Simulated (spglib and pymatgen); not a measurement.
Space group Cmcm (No. 63); a = 4.2900 Å, b = 10.3781 Å, c = 14.2010 Å, α = 90.00°, β = 90.00°, γ = 90.00°

```
atom  site  symmetry       x       y       z
----  ----  --------  ------  ------  ------
Ho      8f       m..  0.0000  0.0851  0.1099
Ho      4c       m2m  0.0000  0.3573  0.2500
Ge      4c       m2m  0.0000  0.6564  0.2500
Ge      8f       m..  0.0000  0.3762  0.0356
Ir      8f       m..  0.0000  0.1999  0.6022
```

Q: Generate every atomic position in the conventional cell.

A: 32 atoms, in fractional coordinates:

```tsv
atom	x	y	z
Ho	0.0000	0.0851	0.1099
Ho	0.0000	0.0851	0.3901
Ho	0.0000	0.9149	0.6099
Ho	0.0000	0.9149	0.8901
Ho	0.5000	0.4149	0.6099
Ho	0.5000	0.4149	0.8901
Ho	0.5000	0.5851	0.1099
Ho	0.5000	0.5851	0.3901
Ho	0.0000	0.3573	0.2500
Ho	0.0000	0.6427	0.7500
Ho	0.5000	0.1427	0.7500
Ho	0.5000	0.8573	0.2500
Ge	0.0000	0.3436	0.7500
Ge	0.0000	0.6564	0.2500
Ge	0.5000	0.1564	0.2500
Ge	0.5000	0.8436	0.7500
Ge	0.0000	0.3762	0.0356
Ge	0.0000	0.3762	0.4644
Ge	0.0000	0.6238	0.5356
Ge	0.0000	0.6238	0.9644
Ge	0.5000	0.1238	0.5356
Ge	0.5000	0.1238	0.9644
Ge	0.5000	0.8762	0.0356
Ge	0.5000	0.8762	0.4644
Ir	0.0000	0.1999	0.6022
Ir	0.0000	0.1999	0.8978
Ir	0.0000	0.8001	0.1022
Ir	0.0000	0.8001	0.3978
Ir	0.5000	0.3001	0.1022
Ir	0.5000	0.3001	0.3978
Ir	0.5000	0.6999	0.6022
Ir	0.5000	0.6999	0.8978
```

Coordinates from mp-29118 of the Materials Project (computed, not measured). By spglib and pymatgen, symprec 0.01 Å.
